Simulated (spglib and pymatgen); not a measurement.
Film: SrPd3O4, Pm-3n (No. 223), a = b = c = 5.8497 Å, α = β = γ = 90.00°.

Substrate: Cu, Fm-3m (No. 225), a = b = c = 3.5774 Å, α = β = γ = 90.00°; face (001).

### Question
How well do low-index faces of SrPd3O4 match Cu (001)? Give a small common cell within about 3 % in length and 1 % in angle.

### Answer
Several could match; the one computed here: lattice matching after Zur and McGill, cells up to 250 Å², about 3 % in length and 1 % in angle, strain as put on the film; geometry alone, chemistry at the interface ignored.

| film face | film meshes | substrate meshes | area (Å²) | side 1 (Å) | side 2 (Å) | angle (°) | strain 1 (%) | strain 2 (%) |
|---|---|---|---|---|---|---|---|---|
| (001) | 5 | 26 | 166.4 | 12.90 | 12.90 | 90.0 | -1.4 | -1.4 |
| (110) | none | – | – | – | – | – | – | – |
| (111) | none | – | – | – | – | – | – | – |
| (211) | none | – | – | – | – | – | – | – |

Cu: Structure: Materials Project mp-30, relaxed with DFT.

The structure is the DFT-relaxed one (GGA, GGA+U or r2SCAN) of Materials Project entry mp-7561. (spglib and pymatgen; tolerance 0.01 Å.)
